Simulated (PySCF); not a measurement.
Constitutional and geometric isomers with formula C2H5B. Gas-phase values, no solvent. One relaxed conformer stands for each flexible species; it need not be the lowest. Strings in code marks are SMILES.

The dipole moment from two functionals at the same geometries (B3LYP-D3(BJ)/def2-TZVP), both in PySCF: PBE-D3(BJ)/def2-TZVP and B3LYP-D3(BJ)/def2-TZVP. B3LYP has the VWN-RPA correlation part, as in Gaussian. 

```
species      PBE-D3(BJ)/def2-TZVP (D)  B3LYP-D3(BJ)/def2-TZVP (D)
-----------  ------------------------  --------------------------
`[H]/B=C/C`                      0.11                        0.21
`CB=C`                           1.67                        1.72
`B1CC1`                          0.32                        0.20
```

Over these rows, drawn at random from the members with no instability flagged (it was tested for open shells, ions and some series alone), PBE minus B3LYP-D3(BJ): mean -0.01 D, from -0.10 D to +0.11 D.
